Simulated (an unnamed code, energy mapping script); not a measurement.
# Spin model of CrTe from collinear orders

Aim: the exchange couplings of CrTe from the energies of a few collinear orders, and the ordering temperature that they give.

Calculated with the unnamed code; PBE with U on Cr d by linear response, ortho-atomic projectors; plane waves, U on orthogonalised atomic orbitals unless named otherwise, collinear spin, no spin–orbit coupling.

Most raw output is cut from this account.

### Step 1. The starting structure

The structure is hexagonal, space group P6_3/mmc (No. 194). The conventional cell has a = 3.981 Å, b = 3.981 Å, c = 6.211 Å, α = 90.00°, β = 90.00°, γ = 120.00°. Nearest to Cr lie 6 Te at 2.77 Å and 2 Cr at 3.11 Å. Te has 6 Cr at 2.77 Å nearest. Farther neighbours and most contacts between anions are not listed.

With a computed U no number in the result is fitted to experiment, though U carries the errors of its own one-shot run.

### Step 2. The Hubbard U from the response of the shell

A small shift of the shell's potential moves charge, once with all else frozen (χ₀) and once with the crystal screening it (χ); U is the difference of their inverses, taken as matrices. The response is summed over a mesh of wavevectors, so that a shifted site feels less of its own images.

Contents of input.yaml:

```yaml
crystal:
  lattice:
    - [3.981, 0.0, 0.0]
    - [-1.9905, 3.447647132, 0.0]
    - [0.0, 0.0, 6.211]
  atoms:
    - { symbol: Cr, position: [0.0, 0.0, 0.0], spin: 3.0 }
    - { symbol: Cr, position: [0.0, 0.0, 0.5], spin: -3.0 }
    - { symbol: Te, position: [0.333333333, 0.666666667, 0.25] }
    - { symbol: Te, position: [0.666666667, 0.333333333, 0.75] }
magnetization:
  spin_polarized: true
kpoints:
  mp_grid: { grid: [8, 8, 4] }
hamiltonian:
  xc: pbe
  hubbard:
    sites: [{ species: Cr, l: d, u_eff: linear-response }]
    projectors: ortho-atomic
    lr: { qmesh: [2, 2, 1], qmesh_shift: [0.5, 0.5, 0.5] }
scf:
  occupations: { method: fermi_dirac, width: 0.05 }
output:
  eigenvalues: true
```

Command:

```
$ dft run input.yaml --threads 4 --pin off --max-ram 8192MiB --backend cpu --events-out ev --progress --plain --runs-dir out
```

The job ended after 2.8 min (4 threads of Arm Neoverse V1, shared host; peak memory 1.8 GiB; 11 min of CPU time).

The response of each shell:

```
site  electrons  χ₀ (1/eV)  χ (1/eV)  U (eV)
 Cr1      5.123     -1.356   -0.2043    4.16
 Cr2      5.123     -1.356   -0.2043    4.16
```

For Cr1 the on-site elements alone give 1/χ₀ − 1/χ = 4.16 eV, the inverses of the full matrices 4.16 eV, and the program reports 4.16 eV. The state, moments and gap printed next belong to the closing SCF at this U.

The mean over each element's sites is typed into the runs below, where the first set of runs used U = 3.5 eV on Cr d, ortho-atomic projectors.

### Step 3. A run to fix the orbital filling

A corrected shell can settle in several orbital fillings. One parallel run, with an occupation width a fifth wider than the orders use, therefore is to supply the occupation matrices. All orders start from them.

Contents of input.yaml:

```yaml
crystal:
  lattice:
    - [3.981, 0.0, 0.0]
    - [-1.9905, 3.447647132, 0.0]
    - [0.0, 0.0, 6.211]
  atoms:
    - { symbol: Cr, position: [0.0, 0.0, 0.0], spin: 3.0 }
    - { symbol: Cr, position: [0.0, 0.0, 0.5], spin: 3.0 }
    - { symbol: Te, position: [0.333333333, 0.666666667, 0.25] }
    - { symbol: Te, position: [0.666666667, 0.333333333, 0.75] }
magnetization:
  spin_polarized: true
kpoints:
  mp_grid: { grid: [11, 11, 6] }
hamiltonian:
  xc: pbe
  hubbard:
    sites: [{ species: Cr, l: d, u_eff: 4.16 }]
    projectors: ortho-atomic
scf:
  occupations: { method: fermi_dirac, width: 0.06 }
output:
  eigenvalues: true
```

The job ended after 9.6 s (4 threads; peak memory 0.73 GiB; 35 s of CPU time).

Read from the output:

```yaml
final_state: ferromagnetic
electrons_in_the_corrected_shells: 4.986, 4.986 e
largest_moment: 3.914 μB
```

### Step 4. Order 1: parallel, cell A of 4 atoms

Each cell gets its own parallel run on the same mesh, so that most of the mesh error cancels in the differences.

input.yaml, the sections that differ from step 3:

```yaml
hamiltonian:
  xc: pbe
  hubbard:
    sites:
      - { species: Cr, l: d, u_eff: 4.16 }
      - { site: 0, l: d, u_eff: 4.16, starting_ns: [{ spin: up, occupation_matrix: cr1_major }, { spin: down, occupation_matrix: cr1_minor }] }
      - { site: 1, l: d, u_eff: 4.16, starting_ns: [{ spin: up, occupation_matrix: cr2_major }, { spin: down, occupation_matrix: cr2_minor }] }
    projectors: ortho-atomic
    occupation_matrices:
      cr1_major:
        matrix:
          - [0.979, 0.0, 0.0, 0.0, 0.0]
          - [0.0, 0.892, 0.0, 0.0, -0.064]
          - [0.0, 0.0, 0.892, -0.064, 0.0]
          - [0.0, 0.0, -0.064, 0.939, 0.0]
          - [0.0, -0.064, 0.0, 0.0, 0.939]
      cr1_minor:
        matrix:
          - [0.038, 0.0, 0.0, 0.0, 0.0]
          - [0.0, 0.092, 0.0, 0.0, 0.044]
          - [0.0, 0.0, 0.092, 0.044, 0.0]
          - [0.0, 0.0, 0.044, 0.062, 0.0]
          - [0.0, 0.044, 0.0, 0.0, 0.062]
      cr2_major:
        matrix:
          - [0.979, 0.0, 0.0, 0.0, 0.0]
          - [0.0, 0.892, 0.0, 0.0, 0.064]
          - [0.0, 0.0, 0.892, 0.064, 0.0]
          - [0.0, 0.0, 0.064, 0.939, 0.0]
          - [0.0, 0.064, 0.0, 0.0, 0.939]
      cr2_minor:
        matrix:
          - [0.038, 0.0, 0.0, 0.0, 0.0]
          - [0.0, 0.092, 0.0, 0.0, -0.044]
          - [0.0, 0.0, 0.092, -0.044, 0.0]
          - [0.0, 0.0, -0.044, 0.062, 0.0]
          - [0.0, -0.044, 0.0, 0.0, 0.062]
scf:
  occupations: { method: fermi_dirac, width: 0.05 }
# crystal, magnetization, kpoints, output: as in step 3
```

It took 7.7 s on 4 threads; peak memory 0.71 GiB; 29 s of CPU time.

Spin moment in the sphere by atom:

```
atom  spin moment in the sphere (μB)
 Cr1                            3.91
 Cr2                            3.91
 Te3                           -0.24
 Te4                           -0.24
```

The run ends ferromagnetic.

### Step 5. Run 2 (compensated +−; cell A, 4 atoms)

This order reverses 2 of the 2 neighbours at 3.11 Å, 0 of the 6 neighbours at 3.98 Å and 12 of the 12 neighbours at 5.05 Å, counted for an average magnetic atom.

Edit input.yaml of step 4 so:

```diff
@@ -7,3 +7,3 @@
     - { symbol: Cr, position: [0.0, 0.0, 0.0], spin: 3.0 }
-    - { symbol: Cr, position: [0.0, 0.0, 0.5], spin: 3.0 }
+    - { symbol: Cr, position: [0.0, 0.0, 0.5], spin: -3.0 }
     - { symbol: Te, position: [0.333333333, 0.666666667, 0.25] }
@@ -20,3 +20,3 @@
       - { site: 0, l: d, u_eff: 4.16, starting_ns: [{ spin: up, occupation_matrix: cr1_major }, { spin: down, occupation_matrix: cr1_minor }] }
-      - { site: 1, l: d, u_eff: 4.16, starting_ns: [{ spin: up, occupation_matrix: cr2_major }, { spin: down, occupation_matrix: cr2_minor }] }
+      - { site: 1, l: d, u_eff: 4.16, starting_ns: [{ spin: up, occupation_matrix: cr2_minor }, { spin: down, occupation_matrix: cr2_major }] }
     projectors: ortho-atomic
```

It took 10 s on 4 threads; peak memory 0.82 GiB.

Spin moment in the sphere by atom:

```
atom  spin moment in the sphere (μB)
 Cr1                            3.88
 Cr2                           -3.88
 Te3                            0.00
 Te4                            0.00
```

The run ends antiferromagnetic, 304.62 meV a magnetic atom above the parallel order of its cell (energies taken at zero occupation width, not the printed F).

### Step 6. Run 3 (parallel; cell B, 8 atoms)

The parallel order again, as the reference for this cell.

Edit input.yaml of step 5 so:

```diff
@@ -2,10 +2,14 @@
   lattice:
-    - [3.981, 0.0, 0.0]
-    - [-1.9905, 3.447647132, 0.0]
-    - [0.0, 0.0, 6.211]
+    - [-3.981, 0.0, 0.0]
+    - [0.0, 6.895294264, 0.0]
+    - [1.9905, -3.447647132, -6.211]
   atoms:
     - { symbol: Cr, position: [0.0, 0.0, 0.0], spin: 3.0 }
-    - { symbol: Cr, position: [0.0, 0.0, 0.5], spin: -3.0 }
-    - { symbol: Te, position: [0.333333333, 0.666666667, 0.25] }
-    - { symbol: Te, position: [0.666666667, 0.333333333, 0.75] }
+    - { symbol: Cr, position: [0.5, 0.5, 0.0], spin: 3.0 }
+    - { symbol: Cr, position: [0.75, 0.75, 0.5], spin: 3.0 }
+    - { symbol: Cr, position: [0.25, 0.25, 0.5], spin: 3.0 }
+    - { symbol: Te, position: [0.875, 0.208333334, 0.75] }
+    - { symbol: Te, position: [0.375, 0.708333333, 0.75] }
+    - { symbol: Te, position: [0.125, 0.791666666, 0.25] }
+    - { symbol: Te, position: [0.625, 0.291666667, 0.25] }
 magnetization:
@@ -13,3 +17,3 @@
 kpoints:
-  mp_grid: { grid: [11, 11, 6] }
+  mp_grid: { grid: [12, 6, 12] }
 hamiltonian:
@@ -20,3 +24,5 @@
       - { site: 0, l: d, u_eff: 4.16, starting_ns: [{ spin: up, occupation_matrix: cr1_major }, { spin: down, occupation_matrix: cr1_minor }] }
-      - { site: 1, l: d, u_eff: 4.16, starting_ns: [{ spin: up, occupation_matrix: cr2_minor }, { spin: down, occupation_matrix: cr2_major }] }
+      - { site: 1, l: d, u_eff: 4.16, starting_ns: [{ spin: up, occupation_matrix: cr1_major }, { spin: down, occupation_matrix: cr1_minor }] }
+      - { site: 2, l: d, u_eff: 4.16, starting_ns: [{ spin: up, occupation_matrix: cr2_major }, { spin: down, occupation_matrix: cr2_minor }] }
+      - { site: 3, l: d, u_eff: 4.16, starting_ns: [{ spin: up, occupation_matrix: cr2_major }, { spin: down, occupation_matrix: cr2_minor }] }
     projectors: ortho-atomic
```

Wall time 2.2 min (4 threads); peak memory 3.2 GiB; 8.2 min of CPU time.

The run ends ferromagnetic. For each magnetic atom its energy differs from the parallel run of the first cell by -1.72 meV, an error that one common reference would have brought in.

### Step 7. Compensated +−+− start in cell B (8 atoms)

This order reverses 1 of the 2 neighbours at 3.11 Å, 4 of the 6 neighbours at 3.98 Å and 6 of the 12 neighbours at 5.05 Å, counted for an average magnetic atom.

Edit input.yaml of step 6 so:

```diff
@@ -7,5 +7,5 @@
     - { symbol: Cr, position: [0.0, 0.0, 0.0], spin: 3.0 }
-    - { symbol: Cr, position: [0.5, 0.5, 0.0], spin: 3.0 }
+    - { symbol: Cr, position: [0.5, 0.5, 0.0], spin: -3.0 }
     - { symbol: Cr, position: [0.75, 0.75, 0.5], spin: 3.0 }
-    - { symbol: Cr, position: [0.25, 0.25, 0.5], spin: 3.0 }
+    - { symbol: Cr, position: [0.25, 0.25, 0.5], spin: -3.0 }
     - { symbol: Te, position: [0.875, 0.208333334, 0.75] }
@@ -24,5 +24,5 @@
       - { site: 0, l: d, u_eff: 4.16, starting_ns: [{ spin: up, occupation_matrix: cr1_major }, { spin: down, occupation_matrix: cr1_minor }] }
-      - { site: 1, l: d, u_eff: 4.16, starting_ns: [{ spin: up, occupation_matrix: cr1_major }, { spin: down, occupation_matrix: cr1_minor }] }
+      - { site: 1, l: d, u_eff: 4.16, starting_ns: [{ spin: up, occupation_matrix: cr1_minor }, { spin: down, occupation_matrix: cr1_major }] }
       - { site: 2, l: d, u_eff: 4.16, starting_ns: [{ spin: up, occupation_matrix: cr2_major }, { spin: down, occupation_matrix: cr2_minor }] }
-      - { site: 3, l: d, u_eff: 4.16, starting_ns: [{ spin: up, occupation_matrix: cr2_major }, { spin: down, occupation_matrix: cr2_minor }] }
+      - { site: 3, l: d, u_eff: 4.16, starting_ns: [{ spin: up, occupation_matrix: cr2_minor }, { spin: down, occupation_matrix: cr2_major }] }
     projectors: ortho-atomic
```

Run time: 2.9 min. Hardware: 4 threads; peak memory 3.3 GiB; 11 min of CPU time.

The run ends antiferromagnetic, 164.25 meV a magnetic atom above the parallel order of its cell (energies taken at zero occupation width, not the printed F).

### Step 8. Run 5 (uncompensated +++−; cell B, 8 atoms)

This order reverses 1 of the 2 neighbours at 3.11 Å, 2 of the 6 neighbours at 3.98 Å and 6 of the 12 neighbours at 5.05 Å, counted for an average magnetic atom.

Edit input.yaml of step 7 so:

```diff
@@ -7,3 +7,3 @@
     - { symbol: Cr, position: [0.0, 0.0, 0.0], spin: 3.0 }
-    - { symbol: Cr, position: [0.5, 0.5, 0.0], spin: -3.0 }
+    - { symbol: Cr, position: [0.5, 0.5, 0.0], spin: 3.0 }
     - { symbol: Cr, position: [0.75, 0.75, 0.5], spin: 3.0 }
@@ -24,3 +24,3 @@
       - { site: 0, l: d, u_eff: 4.16, starting_ns: [{ spin: up, occupation_matrix: cr1_major }, { spin: down, occupation_matrix: cr1_minor }] }
-      - { site: 1, l: d, u_eff: 4.16, starting_ns: [{ spin: up, occupation_matrix: cr1_minor }, { spin: down, occupation_matrix: cr1_major }] }
+      - { site: 1, l: d, u_eff: 4.16, starting_ns: [{ spin: up, occupation_matrix: cr1_major }, { spin: down, occupation_matrix: cr1_minor }] }
       - { site: 2, l: d, u_eff: 4.16, starting_ns: [{ spin: up, occupation_matrix: cr2_major }, { spin: down, occupation_matrix: cr2_minor }] }
```

Run time: 3.7 min. Hardware: 4 threads; peak memory 4.7 GiB; 14 min of CPU time.

The run ends ferrimagnetic, 170.63 meV a magnetic atom above the parallel order of its cell (energies taken at zero occupation width, not the printed F).

### Step 9. Order 6: parallel, cell C of 8 atoms

This run holds the same structure in another cell (b 6.895 → 6.211 Å, c 7.377 → 6.895 Å, α 117.9 → 90.0°, β 105.7 → 90.0°).

Edit input.yaml of step 8 so:

```diff
@@ -3,13 +3,13 @@
     - [-3.981, 0.0, 0.0]
-    - [0.0, 6.895294264, 0.0]
-    - [1.9905, -3.447647132, -6.211]
+    - [0.0, 0.0, -6.211]
+    - [0.0, -6.895294264, 0.0]
   atoms:
+    - { symbol: Cr, position: [0.5, 0.0, 0.5], spin: 3.0 }
     - { symbol: Cr, position: [0.0, 0.0, 0.0], spin: 3.0 }
-    - { symbol: Cr, position: [0.5, 0.5, 0.0], spin: 3.0 }
-    - { symbol: Cr, position: [0.75, 0.75, 0.5], spin: 3.0 }
-    - { symbol: Cr, position: [0.25, 0.25, 0.5], spin: -3.0 }
-    - { symbol: Te, position: [0.875, 0.208333334, 0.75] }
-    - { symbol: Te, position: [0.375, 0.708333333, 0.75] }
-    - { symbol: Te, position: [0.125, 0.791666666, 0.25] }
-    - { symbol: Te, position: [0.625, 0.291666667, 0.25] }
+    - { symbol: Cr, position: [0.5, 0.5, 0.5], spin: 3.0 }
+    - { symbol: Cr, position: [0.0, 0.5, 0.0], spin: 3.0 }
+    - { symbol: Te, position: [0.500000001, 0.75, 0.166666666] }
+    - { symbol: Te, position: [0.0, 0.75, 0.666666666] }
+    - { symbol: Te, position: [0.0, 0.25, 0.333333334] }
+    - { symbol: Te, position: [0.499999999, 0.25, 0.833333334] }
 magnetization:
@@ -17,3 +17,3 @@
 kpoints:
-  mp_grid: { grid: [12, 6, 12] }
+  mp_grid: { grid: [9, 6, 6] }
 hamiltonian:
@@ -26,3 +26,3 @@
       - { site: 2, l: d, u_eff: 4.16, starting_ns: [{ spin: up, occupation_matrix: cr2_major }, { spin: down, occupation_matrix: cr2_minor }] }
-      - { site: 3, l: d, u_eff: 4.16, starting_ns: [{ spin: up, occupation_matrix: cr2_minor }, { spin: down, occupation_matrix: cr2_major }] }
+      - { site: 3, l: d, u_eff: 4.16, starting_ns: [{ spin: up, occupation_matrix: cr2_major }, { spin: down, occupation_matrix: cr2_minor }] }
     projectors: ortho-atomic
```

Run time: 59 s. Hardware: 4 threads; peak memory 1.9 GiB.

The run ends ferromagnetic. For each magnetic atom its energy differs from the parallel run of the first cell by -2.17 meV, an error that one common reference would have brought in.

### Step 10. Compensated +−+− start in cell C (8 atoms)

This order reverses 0 of the 2 neighbours at 3.11 Å, 4 of the 6 neighbours at 3.98 Å and 8 of the 12 neighbours at 5.05 Å, counted for an average magnetic atom.

Edit input.yaml of step 9 so:

```diff
@@ -7,5 +7,5 @@
     - { symbol: Cr, position: [0.5, 0.0, 0.5], spin: 3.0 }
-    - { symbol: Cr, position: [0.0, 0.0, 0.0], spin: 3.0 }
+    - { symbol: Cr, position: [0.0, 0.0, 0.0], spin: -3.0 }
     - { symbol: Cr, position: [0.5, 0.5, 0.5], spin: 3.0 }
-    - { symbol: Cr, position: [0.0, 0.5, 0.0], spin: 3.0 }
+    - { symbol: Cr, position: [0.0, 0.5, 0.0], spin: -3.0 }
     - { symbol: Te, position: [0.500000001, 0.75, 0.166666666] }
@@ -24,5 +24,5 @@
       - { site: 0, l: d, u_eff: 4.16, starting_ns: [{ spin: up, occupation_matrix: cr1_major }, { spin: down, occupation_matrix: cr1_minor }] }
-      - { site: 1, l: d, u_eff: 4.16, starting_ns: [{ spin: up, occupation_matrix: cr1_major }, { spin: down, occupation_matrix: cr1_minor }] }
+      - { site: 1, l: d, u_eff: 4.16, starting_ns: [{ spin: up, occupation_matrix: cr1_minor }, { spin: down, occupation_matrix: cr1_major }] }
       - { site: 2, l: d, u_eff: 4.16, starting_ns: [{ spin: up, occupation_matrix: cr2_major }, { spin: down, occupation_matrix: cr2_minor }] }
-      - { site: 3, l: d, u_eff: 4.16, starting_ns: [{ spin: up, occupation_matrix: cr2_major }, { spin: down, occupation_matrix: cr2_minor }] }
+      - { site: 3, l: d, u_eff: 4.16, starting_ns: [{ spin: up, occupation_matrix: cr2_minor }, { spin: down, occupation_matrix: cr2_major }] }
     projectors: ortho-atomic
```

Wall time 47 s (4 threads); peak memory 2 GiB; 3.1 min of CPU time.

The run ends antiferromagnetic, 221.39 meV a magnetic atom above the parallel order of its cell (energies taken at zero occupation width, not the printed F).

[end of part 1 of 2]

[Logs and program files are shortened in this print: banners, set-up blocks, solver, clock and traceback lines can be left out without a mark of their own.]

[Logs are printed without paths, hosts, clocks, repeated set-up lines and the standing remarks that a program may print on its own settings, such as how far it seeks lower states.]

[Hosts, paths, dates, database ids (printed as entryN), source tags and the programs' standing remarks are cut or masked in the printed files.]

[Where a cell is said to come from a database of computed structures, the database is the Materials Project.]
